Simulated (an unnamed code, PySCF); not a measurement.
Gas-phase reaction in SMILES: C[C](C)CCO → C[CH]C(O)CC
Geometries: B3LYP-D3(BJ)/def2-TZVP minima from the unnamed code, one conformer each, not searched for the lowest. Frequencies are from the unnamed code or PySCF.

Property: isomerisation energy (0 K, with B3LYP-D3(BJ) harmonic zero-point energies), in eV. Valence correlation only, unless marked. Open shells are spin-unrestricted. No spin-orbit coupling. No relativistic terms. CBS(X,Y): correlation extrapolated as X^-3; Hartree-Fock from the larger set. The bracket is a focal-point correction in the basis named.

```json
[
 {"level": "r2SCAN/def2-TZVPD", "program": "unnamed code", "isomerisation energy (eV)": "0.03"},
 {"level": "r2SCAN-D4/def2-TZVPD", "program": "unnamed code + dftd4", "isomerisation energy (eV)": "0.03"},
 {"level": "PBE0-D3(BJ)/def2-TZVPD", "program": "unnamed code + dftd3", "isomerisation energy (eV)": "(withheld)"},
 {"level": "r2SCANh/def2-TZVPD", "program": "unnamed code", "isomerisation energy (eV)": "0.04"},
 {"level": "B2PLYP-D4/def2-TZVPD", "program": "unnamed code + dftd4", "isomerisation energy (eV)": "0.04"},
 {"level": "SCS-MP2/6-31G", "program": "unnamed code", "isomerisation energy (eV)": "-0.01"},
 {"level": "CCSD/cc-pwCVTZ", "program": "unnamed code", "isomerisation energy (eV)": "(withheld)"},
 {"level": "RI-MP2/CBS(cc-pVTZ,cc-pVQZ)+[CCSD(T)-MP2]/cc-pVTZ", "program": "unnamed code", "isomerisation energy (eV)": "(withheld)"}
]
```

Problem. Some entries are withheld; supply them.

Solution. 
- PBE0-D3(BJ)/def2-TZVPD, isomerisation energy (eV): 0.05
- CCSD/cc-pwCVTZ, isomerisation energy (eV): 0.01
- RI-MP2/CBS(cc-pVTZ,cc-pVQZ)+[CCSD(T)-MP2]/cc-pVTZ, isomerisation energy (eV): 0.02
